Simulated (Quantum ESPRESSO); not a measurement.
**Collinear magnetic orders of CrPSe3 with Quantum ESPRESSO**

Aim: find out which collinear order of CrPSe3 costs least.

Method: LDA with U = 3.5 eV on Cr d (ortho-atomic projectors); plane waves with GBRV 1.5 LDA potentials, no spin-orbit coupling, in Quantum ESPRESSO 7.5.

The experiments to compare with:

For CrPSe3, monoclinic layered MPX3 type (polycrystalline, solid-state reaction at 700 C, 25 K), “Incommensurate antiferromagnetic order in weakly frustrated two-dimensional van der Waals insulator CrPSe3” (2022, arxiv:2210.15094) gives, by neutron powder diffraction, Rietveld: moment (ordered Cr moment in the SDW state) 3.2 μB [Spin-density-wave moment from two magnetic powder peaks; unclear whether amplitude or …].

## Step 1: The structure

The structure is monoclinic, space group C2/m (No. 12). Conventional cell: a = 6.355 Å, b = 10.988 Å, c = 7.012 Å, α = 90.00°, β = 107.50°, γ = 90.00°. Nearest to Cr lie 6 Se at 2.53 to 2.54 Å. Nearest to P lie 1 P at 2.25 Å and 3 Se at 2.34 to 2.36 Å. Se has 1 P at 2.36 Å and 2 Cr at 2.54 Å nearest. Se has 1 P at 2.34 Å and 2 Cr at 2.53 to 2.54 Å nearest. Farther neighbours and most contacts between anions are not listed.

The cell comes from Materials Project 2023-11-01, a database of computed structures, and need not be the stable phase.

## Step 2: Run 1 (ferro ++)

The signs are those of the starting moments on the seeded atoms, the atoms that are given a moment.

Contents of pw.in:

```
&CONTROL
  calculation = 'scf'
  prefix = 'pwscf'
  outdir = './tmp'
  pseudo_dir = './pseudo'
  disk_io = 'nowf'
/
&SYSTEM
  ibrav = 0
  celldm(1) = 8
  nat = 10
  ntyp = 3
  ecutwfc = 40
  ecutrho = 280
  nbnd = 53
  occupations = 'smearing'
  smearing = 'fd'
  degauss = 0.00367493
  nspin = 2
  starting_magnetization(1) = 0.2143
  starting_magnetization(2) = 0
  starting_magnetization(3) = 0
/
&ELECTRONS
  conv_thr = 2d-08
  electron_maxstep = 150
  mixing_beta = 0.3
/
ATOMIC_SPECIES
Cr     51.9961 cr_lda_v1.5.uspp.F.UPF
P      30.9738 p_lda_v1.5.uspp.F.UPF
Se     78.9710 se_lda_v1.uspp.F.UPF
CELL_PARAMETERS alat
   0.7505564616478   -1.2978152419453    0.0000000000000
   0.7505564616478    1.2978152419453    0.0000000000000
  -0.4981388929243    0.0000000000000    1.5796194692013
ATOMIC_POSITIONS crystal
Cr      0.3327040000    0.6672960000    0.0000000000
Cr      0.6672960000    0.3327040000    0.0000000000
P       0.0566710000    0.0566710000    0.1683000000
P       0.9433290000    0.9433290000    0.8317000000
Se      0.7116320000    0.7116320000    0.2294150000
Se      0.2883680000    0.2883680000    0.7705850000
Se      0.4403330000    0.0762050000    0.2287720000
Se      0.0762050000    0.4403330000    0.2287720000
Se      0.5596670000    0.9237950000    0.7712280000
Se      0.9237950000    0.5596670000    0.7712280000
K_POINTS automatic
4 4 4 0 0 0
HUBBARD {ortho-atomic}
U Cr-3d 3.5000
```

The run is started by

```console
$ OMP_NUM_THREADS=1 mpirun -n 4 pw.x -nk 4 -in pw.in > pw.out
```

The program printed:

```text
Program PWSCF v.7.5 starts

     Message from routine setup:
     using ibrav=0 with symmetry is DISCOURAGED, use correct ibrav instead

     K-points division:     npool     =       4
     Subspace diagonalization in iterative solution of the eigenvalue problem:

     G-vector sticks info
     --------------------
     sticks:   dense  smooth     PW     G-vecs:    dense   smooth      PW
     Sum        2773    1585    499               124581    53813    9139

     Using Slab Decomposition

     bravais-lattice index     =            0
     lattice parameter (alat)  =       8.0000  a.u.
     unit-cell volume          =    1575.6098 (a.u.)^3
     number of atoms/cell      =           10
     number of atomic types    =            3
     number of electrons       =        74.00
     number of Kohn-Sham states=           53
     kinetic-energy cutoff     =      40.0000  Ry
     charge density cutoff     =     280.0000  Ry
     scf convergence threshold =      2.0E-08
     mixing beta               =       0.3000
     number of iterations used =            8  plain     mixing
     Exchange-correlation= SLA  PZ   NOGX NOGC
                           (   1   1   0   0   0   0   0)
     Hubbard projectors: ortho-atomic
     Hubbard parameters of DFT+U (Dudarev formulation) in eV:
     U(Cr-3d) =  3.5000

     Internal variables: lda_plus_u =T, lda_plus_u_kind = 0

     Internal variables: orbital_resolved =F, hub_pot_fix =F, apply_U = F

     celldm(1)=   8.000000  celldm(2)=   0.000000  celldm(3)=   0.000000
     celldm(4)=   0.000000  celldm(5)=   0.000000  celldm(6)=   0.000000

     crystal axes: (cart. coord. in units of alat)
               a(1) = (   0.750556  -1.297815   0.000000 )
               a(2) = (   0.750556   1.297815   0.000000 )
               a(3) = (  -0.498139   0.000000   1.579619 )

     reciprocal axes: (cart. coord. in units 2 pi/alat)
               b(1) = (  0.666172 -0.385263  0.210080 )
               b(2) = (  0.666172  0.385263  0.210080 )
               b(3) = ( -0.000000  0.000000  0.633064 )

     PseudoPot. # 1 for Cr read from file:
     cr_lda_v1.5.uspp.F.UPF
     Pseudo is Ultrasoft + core correction, Zval = 14.0
     Generated by new atomic code, or converted to UPF format
     Using radial grid of  857 points,  6 beta functions with:
                l(1) =   0
                l(2) =   0
                l(3) =   1
                l(4) =   1
                l(5) =   2
                l(6) =   2
     Q(r) pseudized with  8 coefficients,  rinner =    0.950   0.950   0.950
                                                       0.950   0.950

     PseudoPot. # 2 for P  read from file:
     p_lda_v1.5.uspp.F.UPF
     Pseudo is Ultrasoft + core correction, Zval =  5.0
     Generated by new atomic code, or converted to UPF format
     Using radial grid of  903 points,  6 beta functions with:
                l(1) =   0
                l(2) =   0
                l(3) =   1
                l(4) =   1
                l(5) =   2
                l(6) =   2
     Q(r) pseudized with  8 coefficients,  rinner =    1.300   1.300   1.300
                                                       1.300   1.300

     PseudoPot. # 3 for Se read from file:
     se_lda_v1.uspp.F.UPF
     Pseudo is Ultrasoft + core correction, Zval =  6.0
     Generated by new atomic code, or converted to UPF format
     Using radial grid of  877 points,  6 beta functions with:
                l(1) =   0
                l(2) =   0
                l(3) =   1
                l(4) =   1
                l(5) =   2
                l(6) =   2
     Q(r) pseudized with  8 coefficients,  rinner =    1.300   1.300   1.300
                                                       1.300   1.300

     atomic species   valence    mass     pseudopotential
     Cr               14.00    51.99610     Cr( 1.00)
     P                 5.00    30.97380     P ( 1.00)
     Se                6.00    78.97100     Se( 1.00)

     Starting magnetic structure
     atomic species   magnetization
     Cr              0.214
     P               0.000
     Se              0.000

      4 Sym. Ops., with inversion, found

   Cartesian axes

     site n.     atom                  positions (alat units)
         1        Cr     tau(   1) = (   0.7505565   0.4342386   0.0000000  )
         2        Cr     tau(   2) = (   0.7505565  -0.4342386   0.0000000  )
         3        P      tau(   3) = (   0.0012328  -0.0000000   0.2658500  )
         4        P      tau(   4) = (   1.0017412  -0.0000000   1.3137695  )
         5        Se     tau(   5) = (   0.9539595  -0.0000000   0.3623884  )
         6        Se     tau(   6) = (   0.0490146  -0.0000000   1.2172311  )
         7        Se     tau(   7) = (   0.2737307  -0.4725709   0.3613727  )
         8        Se     tau(   8) = (   0.2737307   0.4725709   0.3613727  )
         9        Se     tau(   9) = (   0.7292433   0.4725709   1.2182468  )
        10        Se     tau(  10) = (   0.7292433  -0.4725709   1.2182468  )

     number of k points=    24  Fermi-Dirac smearing, width (Ry)=  0.0037
                       cart. coord. in units 2pi/alat
        k(    1) = (   0.0000000   0.0000000   0.0000000), wk =   0.0156250
        k(    2) = (   0.0000000   0.0000000   0.1582660), wk =   0.0312500
        k(    3) = (   0.0000000   0.0000000  -0.3165319), wk =   0.0156250
        k(    4) = (   0.1665431   0.0963157   0.0525200), wk =   0.0625000
        k(    5) = (   0.1665431   0.0963157   0.2107860), wk =   0.0625000
        [... 19 further k-points ...]

     Dense  grid:   124581 G-vectors     FFT dimensions: (  64,  64,  72)

     Smooth grid:    53813 G-vectors     FFT dimensions: (  50,  50,  54)

     Check: negative core charge=   -0.000001
     Generating pointlists ...
     new r_m :   0.2470 (alat units)  1.9756 (a.u.) for type    1
     new r_m :   0.2193 (alat units)  1.7546 (a.u.) for type    2
     new r_m :   0.2284 (alat units)  1.8276 (a.u.) for type    3

     Initial potential from superposition of free atoms

     starting charge      71.9993, renormalised to      74.0000

     negative rho (up, down):  1.852E-04 1.150E-04

     STARTING HUBBARD OCCUPATIONS:

     =================== HUBBARD OCCUPATIONS ===================
     ------------------------ ATOM    1 ------------------------
     Tr[ns(  1)] (up, down, total) =   3.40000  0.00000  3.40000
     Atomic magnetic moment for atom   1 =   3.40000
     [... lines left out ...]
     ------------------------ ATOM    2 ------------------------
     Tr[ns(  2)] (up, down, total) =   3.40000  0.00000  3.40000
     Atomic magnetic moment for atom   2 =   3.40000
     [... lines left out ...]
     Number of occupied Hubbard levels =    6.8000

     Atomic wfc used for Hubbard projectors are orthogonalized

     Starting wfcs are   52 randomized atomic wfcs +    1 random wfcs

     Self-consistent Calculation

     iteration #  1     ecut=    40.00 Ry     beta= 0.30
     Davidson diagonalization with overlap
     ethr =  1.00E-02,  avg # of iterations =  4.4

     =================== HUBBARD OCCUPATIONS ===================
     ------------------------ ATOM    1 ------------------------
     Tr[ns(  1)] (up, down, total) =   4.40373  0.68784  5.09157
     Atomic magnetic moment for atom   1 =   3.71590
     [... lines left out ...]
     ------------------------ ATOM    2 ------------------------
     Tr[ns(  2)] (up, down, total) =   4.40373  0.68784  5.09157
     Atomic magnetic moment for atom   2 =   3.71590
     [... lines left out ...]
     Number of occupied Hubbard levels =   10.1831

     negative rho (up, down):  0.000E+00 1.662E-03

     total energy              =    -640.63675666 Ry
     estimated scf accuracy    <       1.59336264 Ry

     total magnetization       =     6.96 Bohr mag/cell
     absolute magnetization    =     8.06 Bohr mag/cell

     iteration #  2     ecut=    40.00 Ry     beta= 0.30
     Davidson diagonalization with overlap
     ethr =  2.15E-03,  avg # of iterations =  2.2

     negative rho (up, down):  0.000E+00 2.576E-03

     total energy              =    -640.86205145 Ry
     estimated scf accuracy    <       1.59486066 Ry

     total magnetization       =     5.74 Bohr mag/cell
     absolute magnetization    =     6.82 Bohr mag/cell

     iteration #  3     ecut=    40.00 Ry     beta= 0.30
     Davidson diagonalization with overlap
     ethr =  2.15E-03,  avg # of iterations =  1.3

     negative rho (up, down):  0.000E+00 4.281E-03

     total energy              =    -641.02744433 Ry
     estimated scf accuracy    <       0.08547994 Ry

     total magnetization       =     6.65 Bohr mag/cell
     absolute magnetization    =     7.96 Bohr mag/cell

     [... further iterations left out ...]

     iteration # 10     ecut=    40.00 Ry     beta= 0.30
     Davidson diagonalization with overlap
     ethr =  2.93E-09,  avg # of iterations =  3.9

     negative rho (up, down):  0.000E+00 7.404E-03

     total energy              =    -641.04724910 Ry
     estimated scf accuracy    <       0.00000060 Ry

     total magnetization       =     6.30 Bohr mag/cell
     absolute magnetization    =     8.13 Bohr mag/cell

     iteration # 11     ecut=    40.00 Ry     beta= 0.30
     Davidson diagonalization with overlap
     ethr =  8.05E-10,  avg # of iterations =  2.9

     negative rho (up, down):  0.000E+00 7.403E-03

     total energy              =    -641.04724943 Ry
     estimated scf accuracy    <       0.00000028 Ry

     total magnetization       =     6.30 Bohr mag/cell
     absolute magnetization    =     8.12 Bohr mag/cell

     iteration # 12     ecut=    40.00 Ry     beta= 0.30
     Davidson diagonalization with overlap
     ethr =  3.73E-10,  avg # of iterations =  2.6

     negative rho (up, down):  0.000E+00 7.401E-03

     total energy              =    -641.04724950 Ry
     estimated scf accuracy    <       0.00000006 Ry

     total magnetization       =     6.30 Bohr mag/cell
     absolute magnetization    =     8.12 Bohr mag/cell

     iteration # 13     ecut=    40.00 Ry     beta= 0.30
     Davidson diagonalization with overlap
     ethr =  7.91E-11,  avg # of iterations =  4.6

     negative rho (up, down):  0.000E+00 7.402E-03

     Magnetic moment per site  (integrated on atomic sphere of radius R)
     atom   1 (R=0.247)  charge= 12.1752  magn=  3.2055
     atom   2 (R=0.247)  charge= 12.1752  magn=  3.2055
     atom   3 (R=0.219)  charge=  2.4972  magn=  0.0071
     atom   4 (R=0.219)  charge=  2.4972  magn=  0.0071
     atom   5 (R=0.228)  charge=  3.2857  magn= -0.0880
     atom   6 (R=0.228)  charge=  3.2857  magn= -0.0880
     atom   7 (R=0.228)  charge=  3.2884  magn= -0.0909
     atom   8 (R=0.228)  charge=  3.2884  magn= -0.0909
     atom   9 (R=0.228)  charge=  3.2884  magn= -0.0909
     atom  10 (R=0.228)  charge=  3.2884  magn= -0.0909

     End of self-consistent calculation

     =================== HUBBARD OCCUPATIONS ===================
     ------------------------ ATOM    1 ------------------------
     Tr[ns(  1)] (up, down, total) =   4.04970  0.47146  4.52116
     Atomic magnetic moment for atom   1 =   3.57825
     [... lines left out ...]
     ------------------------ ATOM    2 ------------------------
     Tr[ns(  2)] (up, down, total) =   4.04970  0.47146  4.52116
     Atomic magnetic moment for atom   2 =   3.57825
     [... lines left out ...]
     Number of occupied Hubbard levels =    9.0423

     [... lines left out ...]
     the Fermi energy is     6.6585 ev

!    total energy              =    -641.04724956 Ry
     estimated scf accuracy    <          7.9E-09 Ry
     smearing contrib. (-TS)   =      -0.00234522 Ry
     internal energy E=F+TS    =    -641.04490434 Ry

     The total energy is F=E-TS. E is the sum of the following terms:
     one-electron contribution =    -347.28385993 Ry
     hartree contribution      =     199.95151397 Ry
     xc contribution           =    -232.08781480 Ry
     ewald contribution        =    -261.88453718 Ry
     Hubbard energy            =       0.25979359 Ry

     total magnetization       =     6.30 Bohr mag/cell
     absolute magnetization    =     8.12 Bohr mag/cell

     convergence has been achieved in  13 iterations

=------------------------------------------------------------------------------=
   JOB DONE.
=------------------------------------------------------------------------------=
```

Elapsed: 1.9 min, on 4 MPI ranks of Intel Xeon Platinum 8375C at 2.90GHz (Ice Lake), shared host; peak memory 1.3 GiB.

Spin moment in the atom's sphere by atom:

| atom | spin moment in the atom's sphere (μB) |
| --- | --- |
| Cr1 | 3.21 |
| Cr2 | 3.21 |
| P3 | 0.01 |
| P4 | 0.01 |
| Se5 | -0.09 |
| Se6 | -0.09 |
| Se7 | -0.09 |
| Se8 | -0.09 |
| Se9 | -0.09 |
| Se10 | -0.09 |

Read from the output:

```
smearing term TS       : 0.03191 eV
magnetization          : 6.301 μB
absolute magnetization : 8.123 μB
final state            : ferromagnetic
```

[end of part 1 of 2]

[Logs and program files are shortened in this print: banners, set-up blocks, solver, clock and traceback lines can be left out without a mark of their own.]

[Logs are printed without paths, hosts, clocks, repeated set-up lines and the standing remarks that a program may print on its own settings, such as how far it seeks lower states.]

[Hosts, paths, dates, database ids (printed as entryN), source tags and the programs' standing remarks are cut or masked in the printed files.]

[Where a cell is said to come from a database of computed structures, the database is the Materials Project.]
